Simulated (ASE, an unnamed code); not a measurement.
W (bcc), cell W54, started from the crystal [in the CHGNet run: it stayed crystalline; mean temperature 2846 K (target 2770 K); density 17.91 g/cm³, volume +8 % from the start crystal's; mean pressure 0.5 GPa against a target of 0], 2770 K. 6 frames were taken from MD with the machine-learned potential CHGNet 0.3.0 in ASE and computed both with PBE (unnamed code) and with the machine-learned potential CHGNet 0.3.0.

| Item | Result |
|---|---|
| plane-wave cutoff | 420 eV |
| k-points | one point, (1/4, 1/4, 1/4) |
| Fermi-Dirac width | 0.239 eV |
| spin | not polarised; no spin-orbit coupling |

The cell was prepared with CHGNet: settle: 800 steps of 3.0 fs, 2770 K, Langevin with a Berendsen-type barostat every 10 steps; hold: 300 steps, 2770 K, NVT (Langevin) at the mean cell. The single k-point off the zone centre breaks the cell's symmetry and adds a spurious shear stress. A crystal that survives a few picoseconds in a small periodic cell needn't be the stable phase at this temperature. On the run's last frame a denser k-mesh moved the forces by 0.087 eV/Å rms, the static pressure by -0.11 GPa and the free energy by -4 meV/atom, which is about how far such values are converged.

Q: How well does the machine-learned potential reproduce the DFT forces, energies and pressure here?

A: 
```yaml
rms force component in DFT: 2.03 eV/Å
rms force difference, CHGNet less DFT: 0.646 eV/Å
relative_force_difference: 32 %
slope of CHGNet against DFT forces: 0.73
rms_difference_of_relative_energies: 11.3 meV/atom
spread of DFT energies over the frames: 25.5 meV/atom
static pressure, CHGNet less DFT: -4.35 GPa
```
Forces are off by 32 % of their rms size. The potential was trained on another code's PBE and PBE+U relaxation paths of database crystals (MPtrj), so part of the difference is that of settings: a denser k-mesh moves the DFT forces of one frame by 0.087 eV/Å rms and its pressure by -0.11 GPa.
